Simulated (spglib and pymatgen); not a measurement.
Space group Amm2 (No. 38); a = 4.033 Å, b = 3.976 Å, c = 24.511 Å, α = β = γ = 90.00°

```
atom  site  symmetry       x       y       z
----  ----  --------  ------  ------  ------
Ho      2b       mm2  0.5000  0.5000  0.5977
Ho      2b       mm2  0.5000  0.5000  0.9660
Ho      2a       mm2  0.0000  0.0000  0.7810
Co      2a       mm2  0.0000  0.0000  0.6528
Co      2a       mm2  0.0000  0.0000  0.9113
Si      2a       mm2  0.0000  0.0000  0.3711
Si      2a       mm2  0.0000  0.0000  0.5610
Si      2b       mm2  0.5000  0.5000  0.3708
Si      2a       mm2  0.0000  0.0000  0.0034
Si      2a       mm2  0.0000  0.0000  0.1933
Si      2b       mm2  0.5000  0.5000  0.7952
Si      2b       mm2  0.5000  0.5000  0.1932
```

Question: Generate every atomic position in the conventional cell.

Answer: 24 atoms, in fractional coordinates:

| atom | x | y | z |
|---|---|---|---|
| Ho | 0.5000 | 0.0000 | 0.0977 |
| Ho | 0.5000 | 0.5000 | 0.5977 |
| Ho | 0.5000 | 0.0000 | 0.4660 |
| Ho | 0.5000 | 0.5000 | 0.9660 |
| Ho | 0.0000 | 0.0000 | 0.7810 |
| Ho | 0.0000 | 0.5000 | 0.2810 |
| Co | 0.0000 | 0.0000 | 0.6528 |
| Co | 0.0000 | 0.5000 | 0.1528 |
| Co | 0.0000 | 0.0000 | 0.9113 |
| Co | 0.0000 | 0.5000 | 0.4113 |
| Si | 0.0000 | 0.0000 | 0.3711 |
| Si | 0.0000 | 0.5000 | 0.8711 |
| Si | 0.0000 | 0.0000 | 0.5610 |
| Si | 0.0000 | 0.5000 | 0.0610 |
| Si | 0.5000 | 0.0000 | 0.8708 |
| Si | 0.5000 | 0.5000 | 0.3708 |
| Si | 0.0000 | 0.0000 | 0.0034 |
| Si | 0.0000 | 0.5000 | 0.5034 |
| Si | 0.0000 | 0.0000 | 0.1933 |
| Si | 0.0000 | 0.5000 | 0.6933 |
| Si | 0.5000 | 0.0000 | 0.2952 |
| Si | 0.5000 | 0.5000 | 0.7952 |
| Si | 0.5000 | 0.0000 | 0.6932 |
| Si | 0.5000 | 0.5000 | 0.1932 |

Structure: Materials Project mp-1212314, relaxed with DFT. Analysis: spglib and pymatgen, 0.01 Å.
